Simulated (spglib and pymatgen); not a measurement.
Space group P6₃/mmc (No. 194); a = 2.9162 Å, b = 2.9162 Å, c = 7.3161 Å, α = 90.00°, β = 90.00°, γ = 120.00°

| atom | site | symmetry | x | y | z |
|---|---|---|---|---|---|
| Sc | 2a | -3m. | 0.0000 | 0.0000 | 0.0000 |
| B | 2d | -6m2 | 0.6667 | 0.3333 | 0.2500 |
| C | 2c | -6m2 | 0.3333 | 0.6667 | 0.2500 |

Problem. Decompose the zone-centre vibrations into irreducible representations and say which are IR or Raman active.

Solution. Point group 6/mmm, 6 atoms in the primitive cell, 18 modes. Γ = 2B1g + 2E2g + 3A2u + B2u + 3E1u + E2u. Acoustic: A2u + E1u. IR active: 2A2u + 2E1u. Raman active: 2E2g. Silent: 2B1g + B2u + E2u. (Labels as in phonopy's character tables, standard setting.)

Coordinates from mp-1232372 of the Materials Project (computed, not measured). By spglib and pymatgen, symprec 0.01 Å.
